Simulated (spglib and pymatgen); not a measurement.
This cell was written in a non-standard basis with a shifted origin.

```xyz
10
Lattice="0.0000 0.0000 11.2536 -1.7910 3.1022 11.2536 -1.7910 -3.1022 11.2536" Properties=species:S:1:pos:R:3 pbc="T T T"
Mn    -3.2004     0.6411    29.3844
Mn    -1.4094     1.6751    12.5042
O     -1.4094     1.6751    10.6419
O     -3.2004     0.6411    27.5222
O     -1.4094     1.6751    14.3664
O     -3.2004     0.6411    31.2466
O     -1.4094    -0.3930    12.5041
O     -1.4094    -0.3930    18.1308
Y     -1.4094    -0.3930     9.6907
Y     -1.4094    -0.3930    15.3174
```

Question: What is the symmetry of this crystal? Give space group, standard cell and sites.

Answer: Hexagonal, point group 6/mmm, Pearson symbol hP10; the primitive cell holds 10 atoms. Sites, in one of the equivalent choices of origin:

Space group P6₃/mmc (No. 194); a = 3.582 Å, b = 3.582 Å, c = 11.254 Å, α = 90.00°, β = 90.00°, γ = 120.00°

```
atom  site  symmetry       x       y       z
----  ----  --------  ------  ------  ------
Y       2a      -3m.  0.0000  0.0000  0.0000
Mn      2c      -6m2  0.3333  0.6667  0.2500
O       4f       3m.  0.3333  0.6667  0.0845
O       2b      -6m2  0.0000  0.0000  0.2500
```

Structure: Materials Project mp-19227, relaxed with DFT. By spglib and pymatgen, symprec 0.01 Å.
